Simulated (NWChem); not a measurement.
|  | SMILES | formula | geometry optimised at |
|---|---|---|---|
| A | [Cl][Sn]([F])([NH2])[NH2] | SnN2H4ClF | PBE0/def2-SVP |
| B | [Si](F)(C=C)(Cl)F | C2H3ClF2Si | PBE-D3(BJ)/def2-SVP |
| C | C[N](C)[InH2] | C2H8InN | PBE0/def2-SVP |
| D | O[Te]O | H2TeO2 | PBE0/def2-SVP |

Question: Rank by dipole moment, lowest first, as NWChem gives it at B97-2/def2-SVP; def2 core potentials past Kr. Flexible species stand in one conformer each, which need not be the lowest.

Answer: C (0.15 D), D (0.91 D), A (2.17 D), B (2.65 D)
